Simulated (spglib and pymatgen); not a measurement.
The cell below is in an arbitrary setting: basis, origin, orientation and order of atoms are not standard.

```
CELL_PARAMETERS angstrom
     -7.77855     1.51343    -4.52292
     -8.09466     7.87830   -11.05296
     -6.06090    -2.97167    -8.97772
ATOMIC_POSITIONS crystal
  In 0.22417 0.96729 0.40950
  In 0.72417 0.96729 0.90950
  In 0.60143 0.96729 0.65950
  In 0.60143 0.34003 0.65950
  In 0.72869 0.34003 0.15950
  In 0.84691 0.96729 0.15950
  In 0.71965 0.59455 0.65950
  In 0.84691 0.59455 0.15950
  Tm 0.26313 0.96729 0.65950
  Tm 0.72417 0.30062 0.90950
  Tm 0.26313 0.67833 0.65950
  Tm 0.39625 0.25625 0.65950
  Tm 0.18521 0.96729 0.15950
  Tm 0.22417 0.63395 0.40950
  Tm 0.18521 0.25625 0.15950
  Tm 0.72417 0.63395 0.90950
  Tm 0.22417 0.30062 0.40950
  Tm 0.05209 0.67833 0.15950
```

Task: Reduce this cell to its standard setting and name the space group.

Result: Hexagonal, point group 6/mmm, Pearson symbol hP18; the primitive cell holds 18 atoms. Sites, in one of the equivalent choices of origin:

Space group P6₃/mcm (No. 193); a = b = 9.124 Å, c = 6.551 Å, α = β = 90.00°, γ = 120.00°

| atom | site | symmetry | x | y | z |
|---|---|---|---|---|---|
| Tm | 4d | 3.2 | 0.3333 | 0.6667 | 0.0000 |
| Tm | 6g | m2m | 0.2890 | 0.2890 | 0.2500 |
| In | 2b | -3.m | 0.0000 | 0.0000 | 0.0000 |
| In | 6g | m2m | 0.3727 | 0.3727 | 0.7500 |

Coordinates from mp-1208206 of the Materials Project (computed, not measured). (spglib and pymatgen; tolerance 0.01 Å.)
